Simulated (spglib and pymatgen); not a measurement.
## NaTmO2: one structure

Space group I4₁/amd, origin choice 1 (No. 141); a = 4.527 Å, b = 4.527 Å, c = 9.975 Å, α = 90.00°, β = 90.00°, γ = 90.00°

| atom | site | symmetry | x | y | z |
|---|---|---|---|---|---|
| Na | 4b | -4m2 | 0.0000 | 0.0000 | 0.5000 |
| Tm | 4a | -4m2 | 0.0000 | 0.0000 | 0.0000 |
| O | 8e | 2mm. | 0.0000 | 0.0000 | 0.2233 |

### Question
List the spots of the zero-order Laue zone for the beam along [110].

### Answer
one of each Friedel pair, out to 0.96 1/Å (kinematic intensities, thin crystal, no double diffraction; above 0.5 % of the strongest):

```tsv
hkl	g (1/Å)	d (Å)	I (%)
1 -1 2	0.371	2.694	31
1 -1 -2	0.371	2.694	31
004	0.401	2.494	100
2 -2 0	0.625	1.601	55
1 -1 6	0.678	1.475	17
1 -1 -6	0.678	1.475	17
2 -2 4	0.742	1.347	35
2 -2 -4	0.742	1.347	35
008	0.802	1.247	22
3 -3 2	0.958	1.043	6.1
3 -3 -2	0.958	1.043	6.1
```

Coordinates from mp-754334 of the Materials Project (computed, not measured). Worked out with spglib and pymatgen to 0.01 Å.
